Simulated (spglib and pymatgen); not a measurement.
Space group P6₃/mmc (No. 194); a = b = 4.972 Å, c = 7.805 Å, α = β = 90.00°, γ = 120.00°

```tsv
atom	site	symmetry	x	y	z
Mg	4f	3m.	0.3333	0.6667	0.0613
Si	2a	-3m.	0.0000	0.0000	0.0000
Cu	6h	mm2	0.3371	0.1685	0.2500
```

In the conventional cell, repeated periodically, the Mg atom at (0.3333, 0.6667, 0.0613) of the first cell is replaced by Sc; no atom relaxes.

**Question.** Which space group has the crystal after this change?

**Answer.** Trigonal, point group 3m (order 6, from 24), Pearson symbol hP12. (No energy is implied.) Sites in one of the equivalent settings:

Space group P3m1 (No. 156); a = 4.972 Å, b = 4.972 Å, c = 7.805 Å, α = 90.00°, β = 90.00°, γ = 120.00°

| atom | site | symmetry | x | y | z |
|---|---|---|---|---|---|
| Sc | 1b | 3m. | 0.3333 | 0.6667 | 0.0613 |
| Mg | 1c | 3m. | 0.6667 | 0.3333 | 0.9387 |
| Mg | 1c | 3m. | 0.6667 | 0.3333 | 0.5613 |
| Mg | 1b | 3m. | 0.3333 | 0.6667 | 0.4387 |
| Si | 1a | 3m. | 0.0000 | 0.0000 | 0.0000 |
| Si | 1a | 3m. | 0.0000 | 0.0000 | 0.5000 |
| Cu | 3d | .m. | 0.1685 | 0.3371 | 0.7500 |
| Cu | 3d | .m. | 0.3371 | 0.1685 | 0.2500 |

Coordinates from mp-10746 of the Materials Project (computed, not measured). (spglib and pymatgen; tolerance 0.01 Å.)
